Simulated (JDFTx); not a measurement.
An input for a modified build of JDFTx (Ni(111), linear PCM (GLSSA13), water, 1 M NaCl; bohr, hartree) and the course of its log:

```
lattice \
  4.6436280312 2.3218140250 0.0000000000 \
  0.0000000000 4.0214998419 0.0000000000 \
  0.0000000000 0.0000000000 41.5739747418
coords-type Lattice
ion Ni 0.0000000000 0.0000000000 -0.1367985540 0
ion Ni 0.3333333333 0.3333333333 -0.0455995180 0
ion Ni 0.6666666667 0.6666666667 0.0455995180 0
ion Ni 0.0000000000 0.0000000000 0.1367985540 0
ion-species pseudo/ni_pbe_v1.4.upf
elec-cutoff 20 100
elec-ex-corr gga-PBE
coulomb-interaction Slab 001
coulomb-truncation-embed 0 0 0
kpoint-folding 12 12 1
elec-smearing Fermi 0.004
elec-n-bands 50
spintype z-spin
elec-initial-magnetization 2.8 no
initial-magnetic-moments Ni 0.7 0.7 0.7 0.7
elec-initial-charge -0.0522
electronic-scf nIterations 100 energyDiffThreshold 1e-08 mixFraction 0.3
fluid LinearPCM
pcm-variant GLSSA13
fluid-solvent H2O
fluid-cation Na+ 1
fluid-anion Cl- 1
fluid-minimize nIterations 400 knormThreshold 1e-11
wavefunction read f0.wfns
elec-initial-eigenvals f0.eigenvals
fluid-initial-state f0.fluidState
dump-name f0_q0.$VAR
dump End State Ecomponents EigStats BandEigs Forces ElecDensity IonicPositions Fillings Kpoints Dtot FluidDebug BoundCharge FluidDensity
```

```
[one cycle in 5 is shown, and the last three; fluid-solver lines are left out]
	FillingsUpdate:  mu: -0.256897194  nElectrons: 71.947800  magneticMoment: [ Abs: 3.12433  Tot: +2.70175 ]
SCF: Cycle:  0   F: -683.962207967598033   dF: +9.354e-01   |Residual|: 4.728e-01   |deigs|: 3.264e-03
	FillingsUpdate:  mu: -0.223277717  nElectrons: 71.947800  magneticMoment: [ Abs: 3.07442  Tot: +2.66087 ]
SCF: Cycle:  5   F: -684.897995555510533   dF: -4.892e-03   |Residual|: 2.041e-02   |deigs|: 5.675e-03
	FillingsUpdate:  mu: -0.197542032  nElectrons: 71.947800  magneticMoment: [ Abs: 3.10239  Tot: +2.66613 ]
SCF: Cycle: 10   F: -684.899180657869692   dF: -6.619e-05   |Residual|: 3.104e-03   |deigs|: 3.885e-03
	FillingsUpdate:  mu: -0.195342607  nElectrons: 71.947800  magneticMoment: [ Abs: 3.10622  Tot: +2.67677 ]
SCF: Cycle: 15   F: -684.899224660151845   dF: -3.347e-06   |Residual|: 5.736e-04   |deigs|: 8.461e-04
	FillingsUpdate:  mu: -0.195207846  nElectrons: 71.947800  magneticMoment: [ Abs: 3.10475  Tot: +2.68286 ]
SCF: Cycle: 20   F: -684.899227251548041   dF: -1.005e-07   |Residual|: 2.112e-04   |deigs|: 4.917e-04
	FillingsUpdate:  mu: -0.194962809  nElectrons: 71.947800  magneticMoment: [ Abs: 3.10572  Tot: +2.68285 ]
SCF: Cycle: 25   F: -684.899227782430557   dF: -8.409e-09   |Residual|: 8.736e-05   |deigs|: 1.964e-04
	FillingsUpdate:  mu: -0.195082079  nElectrons: 71.947800  magneticMoment: [ Abs: 3.10567  Tot: +2.68243 ]
SCF: Cycle: 30   F: -684.899227778818499   dF: +5.981e-09   |Residual|: 5.503e-05   |deigs|: 7.078e-05
	FillingsUpdate:  mu: -0.195054849  nElectrons: 71.947800  magneticMoment: [ Abs: 3.10564  Tot: +2.68241 ]
SCF: Cycle: 35   F: -684.899227767452658   dF: +3.621e-08   |Residual|: 9.923e-05   |deigs|: 6.231e-05
	FillingsUpdate:  mu: -0.195060842  nElectrons: 71.947800  magneticMoment: [ Abs: 3.10567  Tot: +2.68240 ]
SCF: Cycle: 40   F: -684.899227803832332   dF: -1.920e-08   |Residual|: 8.638e-06   |deigs|: 4.722e-05
	FillingsUpdate:  mu: -0.195065862  nElectrons: 71.947800  magneticMoment: [ Abs: 3.10567  Tot: +2.68240 ]
SCF: Cycle: 45   F: -684.899227796842752   dF: +4.421e-09   |Residual|: 3.233e-05   |deigs|: 2.624e-06
	FillingsUpdate:  mu: -0.195058767  nElectrons: 71.947800  magneticMoment: [ Abs: 3.10567  Tot: +2.68241 ]
SCF: Cycle: 50   F: -684.899227798754055   dF: -7.455e-09   |Residual|: 4.348e-05   |deigs|: 2.239e-05
	FillingsUpdate:  mu: -0.195037326  nElectrons: 71.947800  magneticMoment: [ Abs: 3.10567  Tot: +2.68241 ]
SCF: Cycle: 55   F: -684.899227741847199   dF: +4.872e-08   |Residual|: 1.273e-04   |deigs|: 3.195e-05
	FillingsUpdate:  mu: -0.195068374  nElectrons: 71.947800  magneticMoment: [ Abs: 3.10567  Tot: +2.68241 ]
SCF: Cycle: 60   F: -684.899227802443875   dF: -7.061e-09   |Residual|: 3.451e-05   |deigs|: 1.057e-05
	FillingsUpdate:  mu: -0.195043958  nElectrons: 71.947800  magneticMoment: [ Abs: 3.10567  Tot: +2.68241 ]
SCF: Cycle: 65   F: -684.899227767650927   dF: +2.245e-08   |Residual|: 9.546e-05   |deigs|: 2.547e-05
	FillingsUpdate:  mu: -0.195062613  nElectrons: 71.947800  magneticMoment: [ Abs: 3.10567  Tot: +2.68241 ]
SCF: Cycle: 70   F: -684.899227797624917   dF: +5.891e-09   |Residual|: 4.352e-05   |deigs|: 3.922e-06
	FillingsUpdate:  mu: -0.195061564  nElectrons: 71.947800  magneticMoment: [ Abs: 3.10567  Tot: +2.68241 ]
SCF: Cycle: 75   F: -684.899227801404209   dF: -4.481e-08   |Residual|: 3.024e-05   |deigs|: 2.101e-05
	FillingsUpdate:  mu: -0.195045692  nElectrons: 71.947800  magneticMoment: [ Abs: 3.10567  Tot: +2.68241 ]
SCF: Cycle: 80   F: -684.899227779256648   dF: +1.259e-08   |Residual|: 7.880e-05   |deigs|: 2.168e-05
	FillingsUpdate:  mu: -0.195045755  nElectrons: 71.947800  magneticMoment: [ Abs: 3.10567  Tot: +2.68241 ]
SCF: Cycle: 85   F: -684.899227783431229   dF: +1.094e-08   |Residual|: 7.034e-05   |deigs|: 2.066e-05
	FillingsUpdate:  mu: -0.195038981  nElectrons: 71.947800  magneticMoment: [ Abs: 3.10567  Tot: +2.68241 ]
SCF: Cycle: 90   F: -684.899227793875298   dF: +4.694e-10   |Residual|: 3.282e-05   |deigs|: 2.715e-05
	FillingsUpdate:  mu: -0.195042034  nElectrons: 71.947800  magneticMoment: [ Abs: 3.10567  Tot: +2.68241 ]
SCF: Cycle: 95   F: -684.899227769885215   dF: +8.323e-09   |Residual|: 9.037e-05   |deigs|: 2.474e-05
	FillingsUpdate:  mu: -0.195068634  nElectrons: 71.947800  magneticMoment: [ Abs: 3.10567  Tot: +2.68241 ]
SCF: Cycle: 97   F: -684.899227786036022   dF: +1.593e-08   |Residual|: 5.502e-05   |deigs|: 7.979e-06
	FillingsUpdate:  mu: -0.195043149  nElectrons: 71.947800  magneticMoment: [ Abs: 3.10567  Tot: +2.68241 ]
SCF: Cycle: 98   F: -684.899227773065377   dF: +1.297e-08   |Residual|: 8.671e-05   |deigs|: 2.434e-05
	FillingsUpdate:  mu: -0.195060091  nElectrons: 71.947800  magneticMoment: [ Abs: 3.10567  Tot: +2.68241 ]
SCF: Cycle: 99   F: -684.899227801923530   dF: -2.886e-08   |Residual|: 2.676e-05   |deigs|: 1.602e-05
SCF: None of the convergence criteria satisfied after 100 iterations.
IonicMinimize: Iter:   0  F: -684.899227801923530  |grad|_K:  0.000e+00
IonicMinimize: Converged (|grad|_K<1.000000e-04).
```

This run gave no converged result. The loop ran out of cycles short of its threshold. It has stalled and not diverged: the last ten energies span 4e-08 Ha, so the total is near its end, but levels, forces and charges aren't shown converged.
